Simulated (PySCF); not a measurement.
Gas-phase reaction: H₂S₂ → S + H₂S

Method: PySCF energies plus ideal-gas RRHO corrections (1 bar). † marks an energy on the PBE0/def2-TZVP geometry and frequencies; other levels use their own. MP2 and CCSD(T) freeze the core. 6-31G* has spherical d functions here. Open shells (unrestricted): S (multiplicity 3); the rest are closed-shell singlets. Spin-orbit splitting is ignored; it lowers the true energy and changes the entropy of S. B3LYP is the form with VWN-RPA correlation. MP2 isn't extrapolated to the basis-set limit. CCSD(T) isn't extrapolated to the basis-set limit.

| level | ΔH°(298 K), kJ |
|---|---|
| B3LYP/6-31G* | ? |
| BLYP/def2-TZVP† | 235 |
| CCSD(T)/def2-SVP† | ? |
| CCSD(T)/def2-TZVPP† | 218 |
| MP2/def2-TZVPP† | ? |
| PBE/def2-TZVP† | ? |
| PBE0/def2-SVP† | 228 |
| ωB97X-V/def2-TZVP† | 251 |

### Question
Complete the blanks.

### Answer

- B3LYP/6-31G*, ΔH°(298 K), kJ: 210
- CCSD(T)/def2-SVP†, ΔH°(298 K), kJ: 175
- MP2/def2-TZVPP†, ΔH°(298 K), kJ: 233
- PBE/def2-TZVP†, ΔH°(298 K), kJ: 265
